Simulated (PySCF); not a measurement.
Gas-phase reaction: 3 i-Si4H10 + 2 NH3 ⇌ 2 HSiNH2 + 5 Si2H6

Method: PySCF energies plus ideal-gas RRHO corrections (1 bar). † marks an energy on the PBE0/def2-TZVP geometry and frequencies; other levels use their own. 6-31G* has spherical d functions here. All species are closed-shell singlets. B3LYP is the form with VWN-RPA correlation. HSiNH2: computed as isolated molecules; such fragments, hydroxides, amides, oligomers or adducts are transient or little studied in the gas. The harmonic model lacks anharmonicity and excited electronic states, which grow with temperature; levels with a mode under 35 cm⁻¹ are left out. Internal rotation in i-Si4H10, HSiNH2, Si2H6 is treated as a harmonic vibration of one conformer, which makes the entropy rough.

ΔH° and ΔS° at 298 K: B3LYP/def2-TZVP† 180 kJ, 249 J/K; BLYP/def2-TZVP† 154 kJ, 249 J/K; HF/6-31G* 164 kJ, 247 J/K; HF/def2-TZVP† 156 kJ, 249 J/K; PBE0/def2-SVP† 276 kJ, 249 J/K; r2SCAN/def2-TZVP† 281 kJ, 249 J/K.

Task: With the heat capacities included, give log10 K (1 bar) at 1200, 1400, 1600, 1800, 2000 K from B3LYP/def2-TZVP†, BLYP/def2-TZVP†, HF/6-31G*, HF/def2-TZVP†, PBE0/def2-SVP†, r2SCAN/def2-TZVP†.

Result: 
| T (K) | B3LYP/def2-TZVP† | BLYP/def2-TZVP† | HF/6-31G* | HF/def2-TZVP† | PBE0/def2-SVP† | r2SCAN/def2-TZVP† |
|---|---|---|---|---|---|---|
| 1200 | 4.1 | 5.2 | 4.7 | 5.1 | -0.1 | -0.3 |
| 1400 | 5.0 | 6.0 | 5.5 | 5.9 | 1.4 | 1.2 |
| 1600 | 5.7 | 6.5 | 6.1 | 6.5 | 2.6 | 2.4 |
| 1800 | 6.2 | 6.9 | 6.6 | 6.9 | 3.4 | 3.2 |
| 2000 | 6.6 | 7.3 | 6.9 | 7.2 | 4.1 | 3.9 |
